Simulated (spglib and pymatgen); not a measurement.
**SrBe13 in Fm-3c**

Space group Fm-3c (No. 226); a = b = c = 10.418 Å, α = β = γ = 90.00°

```tsv
atom	site	symmetry	x	y	z
Sr	8a	432	0.2500	0.2500	0.2500
Be	8b	m-3.	0.0000	0.0000	0.0000
Be	96i	m..	0.0000	0.1105	0.1757
```

### Question
What layers does a cut along (001) meet, and what is the surface unit cell?

### Answer
Surface mesh 7.367 Å × 7.367 Å, angle 90.0°, area 54.27 Å². The stacking repeats (up to a lateral shift) every 5.209 Å. Layers (atoms within 0.1 Å grouped), per mesh:

```json
[
 {"layer": "1", "height (Å)": "0.00", "atoms": "Be10", "gap to next (Å)": "1.15"},
 {"layer": "2", "height (Å)": "1.15", "atoms": "Be4", "gap to next (Å)": "0.68"},
 {"layer": "3", "height (Å)": "1.83", "atoms": "Be4", "gap to next (Å)": "0.77"},
 {"layer": "4", "height (Å)": "2.60", "atoms": "Sr2", "gap to next (Å)": "0.77"},
 {"layer": "5", "height (Å)": "3.38", "atoms": "Be4", "gap to next (Å)": "0.68"},
 {"layer": "6", "height (Å)": "4.06", "atoms": "Be4", "gap to next (Å)": "1.15"}
]
```

The structure is the DFT-relaxed one (GGA, GGA+U or r2SCAN) of Materials Project entry mp-2080. (spglib and pymatgen; tolerance 0.01 Å.)
